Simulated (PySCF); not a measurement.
Gas-phase reaction: TiCl₄ + 4 BrCl = TiBr₄ + 4 Cl₂

Computed with PySCF and rigid-rotor harmonic-oscillator thermochemistry at 1 bar. † marks an energy on the PBE0/def2-TZVP geometry and frequencies; other levels use their own. CCSD(T) freezes the core. 6-31G* has spherical d functions here. All species are closed-shell singlets. B3LYP is the form with VWN-RPA correlation. Br: all electrons, no relativistic terms. CCSD(T) isn't extrapolated to the basis-set limit. The harmonic model lacks anharmonicity and excited electronic states, which grow with temperature; levels with a mode under 35 cm⁻¹ are left out. Soft modes under 120 cm⁻¹ make the harmonic entropy rough for TiCl₄, TiBr₄. Warning, large T1 diagnostic: TiCl₄ (CCSD(T)/def2-SVP†).

```json
[
 {"level": "B3LYP/6-31G*", "ΔE electronic, kJ": "186", "ΔH°(298 K), kJ": "185", "ΔS°(298 K), J/K": "-22", "ΔG°(1000 K), kJ": "207"},
 {"level": "B3LYP/def2-TZVP†", "ΔE electronic, kJ": "169", "ΔH°(298 K), kJ": "169", "ΔS°(298 K), J/K": "-21", "ΔG°(1000 K), kJ": "191"},
 {"level": "BLYP/def2-TZVP†", "ΔE electronic, kJ": "169", "ΔH°(298 K), kJ": "169", "ΔS°(298 K), J/K": "-21", "ΔG°(1000 K), kJ": "191"},
 {"level": "CCSD(T)/def2-SVP†", "ΔE electronic, kJ": "165", "ΔH°(298 K), kJ": "165", "ΔS°(298 K), J/K": "-21", "ΔG°(1000 K), kJ": "187"},
 {"level": "HF/6-31G*", "ΔE electronic, kJ": "186", "ΔH°(298 K), kJ": "186", "ΔS°(298 K), J/K": "-22", "ΔG°(1000 K), kJ": "208"},
 {"level": "HF/def2-TZVP†", "ΔE electronic, kJ": "185", "ΔH°(298 K), kJ": "185", "ΔS°(298 K), J/K": "-21", "ΔG°(1000 K), kJ": "207"},
 {"level": "PBE/def2-TZVP†", "ΔE electronic, kJ": "155", "ΔH°(298 K), kJ": "155", "ΔS°(298 K), J/K": "-21", "ΔG°(1000 K), kJ": "176"},
 {"level": "PBE0/def2-QZVP†", "ΔE electronic, kJ": "159", "ΔH°(298 K), kJ": "159", "ΔS°(298 K), J/K": "-21", "ΔG°(1000 K), kJ": "180"},
 {"level": "LDA/def2-TZVP†", "ΔE electronic, kJ": "143", "ΔH°(298 K), kJ": "143", "ΔS°(298 K), J/K": "-21", "ΔG°(1000 K), kJ": "165"},
 {"level": "ωB97X-V/def2-TZVP†", "ΔE electronic, kJ": "169", "ΔH°(298 K), kJ": "169", "ΔS°(298 K), J/K": "-21", "ΔG°(1000 K), kJ": "191"}
]
```
ΔH° is lowest at LDA/def2-TZVP† and highest at HF/6-31G*. No reference value is set beside these.
